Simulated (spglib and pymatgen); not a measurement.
## In$_{2}$Pt$_{3}$ in P6₃/mmc

```cif
data_In8Pt12
_chemical_formula_sum 'In8 Pt12'
_space_group_name_H-M_alt 'P63/mmc'
_space_group_IT_number 194
_space_group_name_Hall '-P 6c 2c'
_cell_length_a 5.61773
_cell_length_b 5.61773
_cell_length_c 13.84895
_cell_angle_alpha 90.000
_cell_angle_beta 90.000
_cell_angle_gamma 120.000
loop_
_atom_site_label
_atom_site_type_symbol
_atom_site_symmetry_multiplicity
_atom_site_Wyckoff_symbol
_atom_site_fract_x
_atom_site_fract_y
_atom_site_fract_z
_atom_site_occupancy
In1 In 2 b 0.00000 0.00000 0.25000 1
In2 In 2 c 0.33333 0.66667 0.25000 1
In3 In 4 f 0.66667 0.33333 0.08235 1
Pt1 Pt 12 k 0.16576 0.33153 0.09056 1
```

### Question
What layers does a cut along (101) meet, and what is the surface unit cell?

### Answer
Surface mesh 5.618 Å × 14.945 Å, angle 100.8°, area 82.46 Å². The stacking repeats (up to a lateral shift) every 4.590 Å. Layers (atoms within 0.1 Å grouped), per mesh:

```json
[
 {"layer": "1", "height (Å)": "0.02", "atoms": "Pt3 In2", "gap to next (Å)": "0.78"},
 {"layer": "2", "height (Å)": "0.80", "atoms": "In Pt", "gap to next (Å)": "0.74"},
 {"layer": "3", "height (Å)": "1.55", "atoms": "Pt In", "gap to next (Å)": "0.78"},
 {"layer": "4", "height (Å)": "2.33", "atoms": "Pt3 In2", "gap to next (Å)": "0.79"},
 {"layer": "5", "height (Å)": "3.11", "atoms": "In Pt2", "gap to next (Å)": "0.72"},
 {"layer": "6", "height (Å)": "3.83", "atoms": "Pt2 In", "gap to next (Å)": "0.79"}
]
```

The structure is the DFT-relaxed one (GGA, GGA+U or r2SCAN) of Materials Project entry mp-510439. Worked out with spglib and pymatgen to 0.01 Å.
